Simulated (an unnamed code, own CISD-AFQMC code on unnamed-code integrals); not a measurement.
BF2, SMILES `F[B-]F` (lower singlet) (charge -1, multiplicity 1). This singlet lies 2.03 eV below the relaxed triplet at the level frozen-core CCSD(T)/aug-cc-pVTZ // B3LYP-D3(BJ)/def2-TZVPD (unnamed code).

Cartesian coordinates (Å):
SMILES: F[B-]F
```xyz
3

F     -1.1067    -0.2769     0.0000
B     -0.0004     0.5521     0.0000
F      1.1071    -0.2752     0.0000
```
Charge -1, spin multiplicity 1.

Frozen-core correlation energies in aug-cc-pVDZ at a geometry from B3LYP-D3(BJ)/def2-TZVPD, on an HF energy of -223.63291 Ha (<S^2> = 0.00, restricted and unstable towards unrestricted orbitals). Wave-function levels are from the unnamed code, the walk from an own CISD-AFQMC code on the unnamed code integrals (time step 0.005/Ha, trial state from CCSD amplitudes, largest double 0.11).

```csv
level,correlation energy (mHa)
MP2,-501.3
CCSD,-512.2
CCSD(T),-526.3
```

Question: What correlation energy does phaseless AFQMC give, and where does it lie among these levels?

Answer: -528.2 ± 0.4 mHa (one standard error). AFQMC minus each level: MP2 -26.9 mHa, CCSD -16.1 mHa, CCSD(T) -1.9 mHa.
